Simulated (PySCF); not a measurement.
Gas-phase reaction: 3 H2Te + 6 C3H4 (propyne) ⇌ 3 Te(CH3)2 + 2 C6H6

Method: PySCF energies plus ideal-gas RRHO corrections (1 bar). † marks an energy on the PBE0/def2-TZVP geometry and frequencies. All species are closed-shell singlets. B3LYP is the form with VWN-RPA correlation. Te: scalar-relativistic def2 core potential, no spin-orbit coupling. The harmonic model lacks anharmonicity and excited electronic states, which grow with temperature; levels with a mode under 35 cm⁻¹ are left out. Soft modes under 120 cm⁻¹ make the harmonic entropy rough for Te(CH3)2.

ΔH° and ΔS° at 298 K: B3LYP/def2-TZVP† -1022 kJ, -685 J/K; BLYP/def2-TZVP† -951 kJ, -685 J/K; M06-2X/def2-TZVP† -1093 kJ, -685 J/K.

Problem. With the heat capacities included, give log10 K (1 bar) at 600, 1600, 1800, 2000, 2500 K from B3LYP/def2-TZVP†, BLYP/def2-TZVP†, M06-2X/def2-TZVP†.

Solution. 
```json
[
 {"T (K)": "600", "B3LYP/def2-TZVP†": "52.8", "BLYP/def2-TZVP†": "46.6", "M06-2X/def2-TZVP†": "58.9"},
 {"T (K)": "1600", "B3LYP/def2-TZVP†": "-2.7", "BLYP/def2-TZVP†": "-5.0", "M06-2X/def2-TZVP†": "-0.4"},
 {"T (K)": "1800", "B3LYP/def2-TZVP†": "-6.3", "BLYP/def2-TZVP†": "-8.4", "M06-2X/def2-TZVP†": "-4.2"},
 {"T (K)": "2000", "B3LYP/def2-TZVP†": "-9.1", "BLYP/def2-TZVP†": "-11.0", "M06-2X/def2-TZVP†": "-7.3"},
 {"T (K)": "2500", "B3LYP/def2-TZVP†": "-14.1", "BLYP/def2-TZVP†": "-15.6", "M06-2X/def2-TZVP†": "-12.6"}
]
```
